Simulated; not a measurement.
A set of related cells and their Bader charge of S.

Cell A: a cell of composition Si24SO47, 2.22 g/cm³, lattice held at the given values, so it may be under stress; spin state with PBE: run without spin, k-point mesh 2×2×2.
```
CELL_PARAMETERS angstrom
     10.28639     0.00000     0.00000
      0.00000    10.28639     0.00000
      0.00000     0.00000    10.28639
ATOMIC_POSITIONS crystal
  O  0.07970 0.23219 0.09775
  O  0.13025 0.23907 0.37081
  O  0.47601 0.98115 0.57886
  Si 0.27372 0.18173 0.33987
  Si 0.32103 0.67646 0.13954
  Si 0.85809 0.46839 0.47815
  O  0.70813 0.45505 0.52841
  Si 0.94053 0.15443 0.12337
  O  0.79962 0.90333 0.30202
  Si 0.15965 0.25967 0.96074
  Si 0.52927 0.87195 0.03675
  Si 0.79818 0.61207 0.20507
  O  0.98802 0.80347 0.60075
  O  0.89561 0.19463 0.26927
  O  0.16456 0.41543 0.92185
  Si 0.05173 0.94308 0.55598
  O  0.31076 0.20434 0.96330
  Si 0.95749 0.08169 0.79639
  O  0.82932 0.71111 0.78493
  O  0.60800 0.82353 0.45184
  O  0.66650 0.68310 0.25791
  O  0.31804 0.61022 0.81898
  O  0.36318 0.53963 0.20948
  O  0.75097 0.53163 0.07714
  Si 0.44703 0.40476 0.21805
  O  0.53115 0.40061 0.08104
  O  0.34133 0.17466 0.48298
  Si 0.63601 0.47418 0.98285
  O  0.88800 0.95030 0.85915
  O  0.19332 0.90709 0.48835
  O  0.06261 0.17700 0.86673
  O  0.95482 0.99487 0.11361
  O  0.05676 0.85653 0.29358
  O  0.06838 0.62890 0.79914
  Si 0.46281 0.60246 0.75621
  O  0.50339 0.73855 0.68295
  O  0.66180 0.84502 0.94771
  S  0.41361 0.46590 0.60711
  Si 0.20584 0.89389 0.32809
  O  0.57055 0.91176 0.18823
  O  0.89756 0.72590 0.14951
  O  0.26218 0.03438 0.27655
  O  0.44001 0.74074 0.05407
  O  0.82120 0.19356 0.02777
  O  0.43666 0.97967 0.96221
  O  0.56339 0.56946 0.87618
  Si 0.73684 0.22284 0.89652
  O  0.86201 0.52791 0.32713
  O  0.54357 0.39903 0.34445
  O  0.71431 0.37773 0.88472
  O  0.58944 0.16429 0.91216
  Si 0.65595 0.83527 0.30172
  Si 0.45047 0.13574 0.59020
  Si 0.92560 0.87173 0.20992
  O  0.82591 0.17300 0.77256
  O  0.92955 0.56051 0.58655
  Si 0.43450 0.12615 0.89548
  O  0.69293 0.90586 0.69266
  Si 0.57084 0.85850 0.60207
  O  0.97322 0.05264 0.46564
  O  0.35056 0.27840 0.23847
  Si 0.18413 0.57307 0.89485
  O  0.57542 0.22940 0.55072
  O  0.19897 0.64625 0.03847
  O  0.40283 0.14956 0.74123
  Si 0.76595 0.85262 0.82484
  O  0.05970 0.02776 0.68847
  O  0.92243 0.32270 0.48603
  Si 0.95680 0.67562 0.69345
  O  0.28949 0.77709 0.26030
  Si 0.57096 0.38301 0.50113
  Si 0.98051 0.20040 0.40308
```

Cell B: a cell of composition Si24SO48, 2.25 g/cm³, lattice held at the given values, so it may be under stress; spin state with PBE: run without spin, k-point mesh 2×2×2.
```
CELL_PARAMETERS angstrom
     10.28639     0.00000     0.00000
      0.00000    10.28639     0.00000
      0.00000     0.00000    10.28639
ATOMIC_POSITIONS crystal
  O  0.06949 0.25121 0.09750
  O  0.13048 0.22090 0.36672
  O  0.47698 0.98693 0.59672
  Si 0.27834 0.17591 0.34154
  Si 0.31964 0.67388 0.13124
  Si 0.86081 0.47059 0.47413
  O  0.71407 0.45102 0.52728
  Si 0.92863 0.15745 0.12477
  O  0.79669 0.91244 0.29634
  Si 0.16000 0.26106 0.95494
  Si 0.52770 0.87213 0.03235
  Si 0.79650 0.61884 0.20158
  O  0.98525 0.80666 0.60067
  O  0.88884 0.18641 0.27300
  O  0.16648 0.40673 0.89397
  Si 0.05025 0.94527 0.55635
  O  0.30749 0.20284 0.97420
  Si 0.95628 0.07610 0.79957
  O  0.82893 0.70587 0.78266
  O  0.59828 0.83955 0.44505
  O  0.66561 0.69134 0.25688
  O  0.31775 0.58860 0.78568
  O  0.35914 0.54067 0.20731
  O  0.74399 0.54482 0.07232
  Si 0.44417 0.40891 0.22877
  O  0.53561 0.40213 0.09506
  O  0.33859 0.17196 0.48748
  Si 0.63046 0.47663 0.98583
  O  0.88589 0.94470 0.85746
  O  0.19078 0.90804 0.48561
  O  0.06103 0.15929 0.88565
  O  0.95633 0.00124 0.10807
  O  0.05328 0.86815 0.29203
  O  0.07085 0.63075 0.79171
  Si 0.46919 0.59150 0.74143
  O  0.50377 0.73257 0.67204
  O  0.65875 0.84375 0.94208
  O  0.48441 0.48098 0.62789
  Si 0.20500 0.89353 0.32468
  O  0.56910 0.91829 0.18137
  O  0.89689 0.73296 0.14689
  O  0.27422 0.02919 0.27575
  O  0.44208 0.74012 0.05298
  O  0.80866 0.19442 0.03246
  O  0.43268 0.97822 0.95801
  O  0.55343 0.56500 0.87586
  Si 0.73156 0.22419 0.89681
  O  0.85619 0.54073 0.32899
  O  0.51989 0.41773 0.36927
  O  0.70919 0.37870 0.88830
  O  0.58418 0.16426 0.90692
  Si 0.65310 0.84372 0.29693
  Si 0.44409 0.14047 0.59956
  Si 0.92348 0.87866 0.20647
  O  0.82799 0.17320 0.77862
  O  0.93346 0.56185 0.58196
  Si 0.42865 0.12651 0.89764
  O  0.69563 0.89958 0.68699
  Si 0.56873 0.85956 0.59993
  O  0.96612 0.05405 0.47195
  O  0.35584 0.27570 0.24423
  Si 0.18954 0.56662 0.87616
  O  0.56219 0.24402 0.56880
  O  0.21161 0.64139 0.01672
  O  0.38631 0.15748 0.74719
  Si 0.76457 0.84705 0.82100
  O  0.06087 0.02979 0.69028
  O  0.92894 0.32644 0.48119
  Si 0.95693 0.67577 0.68964
  O  0.27838 0.77394 0.25003
  Si 0.56717 0.39755 0.52065
  Si 0.97945 0.19858 0.40313
  S  0.04321 0.41796 0.16673
```

Computed with an electronic-structure code (plane waves, PAW), the program's default PAW set, cutoff 420 eV. The structures are at rest with PBE, within the held lattices. Neutral cells; Fermi-Dirac smearing of at most 0.05 eV in the solids, energies taken to zero width. Larger cells are relaxed from a start prepared with the learned potential CHGNet till forces fall under 0.03 eV/Å, which some starts already meet. Cells are local rest points, mostly with their start's symmetry. No correction for cell size. A dispersion term ran beside these levels; it doesn't touch the electrons. Electrons of density maxima off the nuclei are shared among the atoms. Mean over the atoms, with the range where they differ; positive means electrons lost.

Give the Bader charge of S (e) at the level PBE, cell by cell.


```tsv
system	PBE
A	-1.36
B	-0.17
```

With PBE the value of B exceeds that of A by 1.19 e.

The program is a quantum-chemistry and plane-wave code.
